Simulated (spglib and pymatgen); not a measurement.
# Eu3GaP3: a form to analyse

Given:

```cif
data_Eu12Ga4P12
_chemical_formula_sum 'Eu12 Ga4 P12'
_space_group_name_H-M_alt 'P 1'
_space_group_IT_number 1
_cell_length_a 9.71214
_cell_length_b 9.71214
_cell_length_c 12.16802
_cell_angle_alpha 90.000
_cell_angle_beta 90.000
_cell_angle_gamma 37.467
loop_
_space_group_symop_operation_xyz
  'x, y, z'
loop_
_atom_site_label
_atom_site_type_symbol
_atom_site_fract_x
_atom_site_fract_y
_atom_site_fract_z
_atom_site_occupancy
Eu1 Eu 0.31741 0.68259 0.14772 1
Eu2 Eu 0.68259 0.31741 0.85228 1
Eu3 Eu 0.18259 0.81741 0.64772 1
Eu4 Eu 0.81741 0.18259 0.35228 1
Eu5 Eu 0.98245 0.37025 0.63189 1
Eu6 Eu 0.01755 0.62975 0.36811 1
Eu7 Eu 0.51755 0.12975 0.13189 1
Eu8 Eu 0.48245 0.87025 0.86811 1
Eu9 Eu 0.37025 0.98245 0.36811 1
Eu10 Eu 0.62975 0.01755 0.63189 1
Eu11 Eu 0.12975 0.51755 0.86811 1
Eu12 Eu 0.87025 0.48245 0.13189 1
Ga1 Ga 0.58702 0.58702 0.50000 1
Ga2 Ga 0.41298 0.41298 0.50000 1
Ga3 Ga 0.91298 0.91298 0.00000 1
Ga4 Ga 0.08702 0.08702 0.00000 1
P1 P 0.78890 0.21110 0.10560 1
P2 P 0.21110 0.78890 0.89440 1
P3 P 0.71110 0.28890 0.60560 1
P4 P 0.28890 0.71110 0.39440 1
P5 P 0.37378 0.94836 0.12133 1
P6 P 0.62622 0.05164 0.87867 1
P7 P 0.12622 0.55164 0.62133 1
P8 P 0.87378 0.44836 0.37867 1
P9 P 0.94836 0.37378 0.87867 1
P10 P 0.05164 0.62622 0.12133 1
P11 P 0.55164 0.12622 0.37867 1
P12 P 0.44836 0.87378 0.62133 1
```

Task: What is the symmetry of this crystal? Give space group, standard cell and sites.

Result: Orthorhombic, point group mmm, Pearson symbol oS56; the primitive cell holds 28 atoms. Sites, in one of the equivalent choices of origin:

Space group Cmce (No. 64); a = 18.3952 Å, b = 6.2385 Å, c = 12.1680 Å, α = β = γ = 90.00°

```csv
atom,site,symmetry,x,y,z
Eu,8f,m..,0.0000,0.3174,0.1477
Eu,16g,1,0.3236,0.1939,0.1319
Ga,8d,2..,0.0870,0.0000,0.0000
P,8f,m..,0.0000,0.2889,0.3944
P,16g,1,0.1611,0.2127,0.1213
```

Coordinates from mp-1194348 of the Materials Project (computed, not measured). (spglib and pymatgen; tolerance 0.01 Å.)
